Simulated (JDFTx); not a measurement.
An input for a modified build of JDFTx (Ni(100), CANDLE, water, 1 M KF; bohr, hartree) and the course of its log:

```
lattice \
  4.6436280312 0.0000000000 0.0000000000 \
  0.0000000000 4.6436280312 0.0000000000 \
  0.0000000000 0.0000000000 43.4637008664
coords-type Lattice
ion Ni 0.0000000000 0.0000000000 -0.1510934780 0
ion Ni 0.5000000000 0.5000000000 -0.0755467390 0
ion Ni 0.0000000000 0.0000000000 0.0000000000 0
ion Ni 0.5000000000 0.5000000000 0.0755467390 0
ion Ni 0.0000000000 0.0000000000 0.1510934780 0
ion-species pseudo/ni_pbe_v1.4.upf
elec-cutoff 20 100
elec-ex-corr gga-PBE
coulomb-interaction Slab 001
coulomb-truncation-embed 0 0 0
kpoint-folding 10 10 1
elec-smearing Fermi 0.004
elec-n-bands 61
spintype z-spin
elec-initial-magnetization 3.5 no
initial-magnetic-moments Ni 0.7 0.7 0.7 0.7 0.7
electronic-scf nIterations 100 energyDiffThreshold 1e-08 mixFraction 0.3
fluid LinearPCM
pcm-variant CANDLE
fluid-solvent H2O
fluid-cation K+ 1
fluid-anion F- 1
fluid-minimize nIterations 400 knormThreshold 1e-11
wavefunction read vac.wfns
elec-initial-eigenvals vac.eigenvals
dump-name f0.$VAR
dump End State Ecomponents EigStats BandEigs Forces ElecDensity IonicPositions Fillings Kpoints Dtot FluidDebug BoundCharge FluidDensity
```

```
[one cycle in 5 is shown, and the last three; fluid-solver lines are left out]
	FillingsUpdate:  mu: -0.172468759  nElectrons: 90.000000  magneticMoment: [ Abs: 3.94073  Tot: +3.46937 ]
SCF: Cycle:  0   F: -856.131898332855826   dF: +2.578e-05   |Residual|: 2.117e-03   |deigs|: 1.149e-04
	FillingsUpdate:  mu: -0.170946817  nElectrons: 90.000000  magneticMoment: [ Abs: 3.93557  Tot: +3.46874 ]
SCF: Cycle:  5   F: -856.131944516160729   dF: -5.741e-06   |Residual|: 4.328e-04   |deigs|: 5.426e-04
	FillingsUpdate:  mu: -0.169573102  nElectrons: 90.000000  magneticMoment: [ Abs: 3.93815  Tot: +3.46822 ]
SCF: Cycle: 10   F: -856.131945868568550   dF: -7.595e-07   |Residual|: 2.461e-04   |deigs|: 1.136e-04
	FillingsUpdate:  mu: -0.169446884  nElectrons: 90.000000  magneticMoment: [ Abs: 3.93845  Tot: +3.46830 ]
SCF: Cycle: 15   F: -856.131946042466438   dF: +2.243e-08   |Residual|: 1.452e-04   |deigs|: 1.319e-04
	FillingsUpdate:  mu: -0.169408638  nElectrons: 90.000000  magneticMoment: [ Abs: 3.93845  Tot: +3.46845 ]
SCF: Cycle: 20   F: -856.131946081604724   dF: -3.303e-08   |Residual|: 3.056e-05   |deigs|: 1.272e-04
	FillingsUpdate:  mu: -0.169404636  nElectrons: 90.000000  magneticMoment: [ Abs: 3.93847  Tot: +3.46850 ]
SCF: Cycle: 25   F: -856.131946022940838   dF: -3.380e-08   |Residual|: 1.234e-04   |deigs|: 7.239e-05
	FillingsUpdate:  mu: -0.169460148  nElectrons: 90.000000  magneticMoment: [ Abs: 3.93846  Tot: +3.46851 ]
SCF: Cycle: 30   F: -856.131946035172177   dF: +4.478e-08   |Residual|: 8.943e-05   |deigs|: 4.461e-05
	FillingsUpdate:  mu: -0.169407967  nElectrons: 90.000000  magneticMoment: [ Abs: 3.93846  Tot: +3.46850 ]
SCF: Cycle: 35   F: -856.131946086103312   dF: -1.011e-08   |Residual|: 1.455e-05   |deigs|: 1.476e-05
	FillingsUpdate:  mu: -0.169410022  nElectrons: 90.000000  magneticMoment: [ Abs: 3.93846  Tot: +3.46850 ]
SCF: Cycle: 40   F: -856.131946081363367   dF: -1.308e-08   |Residual|: 3.618e-05   |deigs|: 2.525e-05
	FillingsUpdate:  mu: -0.169419149  nElectrons: 90.000000  magneticMoment: [ Abs: 3.93846  Tot: +3.46850 ]
SCF: Cycle: 45   F: -856.131946081512865   dF: -5.737e-08   |Residual|: 4.617e-05   |deigs|: 3.764e-05
	FillingsUpdate:  mu: -0.169434056  nElectrons: 90.000000  magneticMoment: [ Abs: 3.93845  Tot: +3.46849 ]
SCF: Cycle: 50   F: -856.131945795362299   dF: +2.924e-07   |Residual|: 2.702e-04   |deigs|: 2.055e-05
	FillingsUpdate:  mu: -0.169407066  nElectrons: 90.000000  magneticMoment: [ Abs: 3.93845  Tot: +3.46850 ]
SCF: Cycle: 55   F: -856.131946085051936   dF: -1.897e-08   |Residual|: 4.133e-05   |deigs|: 1.620e-05
	FillingsUpdate:  mu: -0.169411958  nElectrons: 90.000000  magneticMoment: [ Abs: 3.93846  Tot: +3.46850 ]
SCF: Cycle: 60   F: -856.131946085406526   dF: -1.591e-08   |Residual|: 2.971e-05   |deigs|: 1.640e-05
	FillingsUpdate:  mu: -0.169418617  nElectrons: 90.000000  magneticMoment: [ Abs: 3.93846  Tot: +3.46850 ]
SCF: Cycle: 65   F: -856.131946075629344   dF: +1.081e-08   |Residual|: 4.689e-05   |deigs|: 1.560e-05
	FillingsUpdate:  mu: -0.169420524  nElectrons: 90.000000  magneticMoment: [ Abs: 3.93846  Tot: +3.46850 ]
SCF: Cycle: 70   F: -856.131946087417077   dF: -6.322e-08   |Residual|: 2.454e-05   |deigs|: 1.808e-05
	FillingsUpdate:  mu: -0.169408727  nElectrons: 90.000000  magneticMoment: [ Abs: 3.93846  Tot: +3.46850 ]
SCF: Cycle: 75   F: -856.131945971630671   dF: +1.080e-07   |Residual|: 1.468e-04   |deigs|: 1.563e-05
	FillingsUpdate:  mu: -0.169425173  nElectrons: 90.000000  magneticMoment: [ Abs: 3.93846  Tot: +3.46850 ]
SCF: Cycle: 80   F: -856.131946073915628   dF: -7.257e-08   |Residual|: 7.199e-05   |deigs|: 1.387e-05
	FillingsUpdate:  mu: -0.169424907  nElectrons: 90.000000  magneticMoment: [ Abs: 3.93846  Tot: +3.46849 ]
SCF: Cycle: 85   F: -856.131946084251013   dF: +3.831e-09   |Residual|: 4.059e-05   |deigs|: 1.144e-05
	FillingsUpdate:  mu: -0.169414638  nElectrons: 90.000000  magneticMoment: [ Abs: 3.93846  Tot: +3.46849 ]
SCF: Cycle: 90   F: -856.131946046146481   dF: +3.743e-08   |Residual|: 8.828e-05   |deigs|: 7.790e-06
	FillingsUpdate:  mu: -0.169422536  nElectrons: 90.000000  magneticMoment: [ Abs: 3.93846  Tot: +3.46849 ]
SCF: Cycle: 95   F: -856.131946083047183   dF: -7.469e-08   |Residual|: 4.914e-05   |deigs|: 1.184e-05
	FillingsUpdate:  mu: -0.169422985  nElectrons: 90.000000  magneticMoment: [ Abs: 3.93846  Tot: +3.46849 ]
SCF: Cycle: 97   F: -856.131946081906449   dF: -4.494e-08   |Residual|: 5.398e-05   |deigs|: 9.728e-06
	FillingsUpdate:  mu: -0.169411955  nElectrons: 90.000000  magneticMoment: [ Abs: 3.93846  Tot: +3.46849 ]
SCF: Cycle: 98   F: -856.131946013602146   dF: +6.830e-08   |Residual|: 1.143e-04   |deigs|: 1.123e-05
	FillingsUpdate:  mu: -0.169422491  nElectrons: 90.000000  magneticMoment: [ Abs: 3.93846  Tot: +3.46849 ]
SCF: Cycle: 99   F: -856.131946083188836   dF: -6.959e-08   |Residual|: 5.073e-05   |deigs|: 1.081e-05
SCF: None of the convergence criteria satisfied after 100 iterations.
IonicMinimize: Iter:   0  F: -856.131946083188836  |grad|_K:  0.000e+00
IonicMinimize: Converged (|grad|_K<1.000000e-04).
```

This run gave no converged result. The loop ran out of cycles short of its threshold. It has stalled and not diverged: the last ten energies span 9e-08 Ha, so the total is near its end, but levels, forces and charges aren't shown converged.
